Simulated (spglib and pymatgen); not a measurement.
Film: CeSi2Ni, Cmcm (No. 63), a = 4.1086 Å, b = 16.3065 Å, c = 4.0339 Å, α = β = γ = 90.00°.

Substrate: InP, F-43m (No. 216), a = b = c = 5.9039 Å, α = β = γ = 90.00°; face (111).

Q: Find a small coincidence cell for low-index faces of CeSi2Ni on InP (111), and its misfit.

A: One answer among several that fit: lattice matching after Zur and McGill, cells up to 250 Å², about 3 % in length and 1 % in angle, strain as put on the film; geometry alone, chemistry at the interface ignored.

```tsv
film face	film meshes	substrate meshes	area (Å²)	side 1 (Å)	side 2 (Å)	angle (°)	strain 1 (%)	strain 2 (%)
(100)	none	–	–	–	–	–	–	–
(010)	7	8	120.7	4.17	28.92	90.0	+1.6	+2.4
(001)	5	11	166.0	4.17	39.82	87.0	+1.6	-2.4
(110)	7	16	241.5	8.35	28.92	90.0	-0.7	+2.4
```

InP: The structure is the DFT-relaxed one (GGA, GGA+U or r2SCAN) of Materials Project entry mp-20351.

Structure: Materials Project mp-15653, relaxed with DFT. By spglib and pymatgen, symprec 0.01 Å.
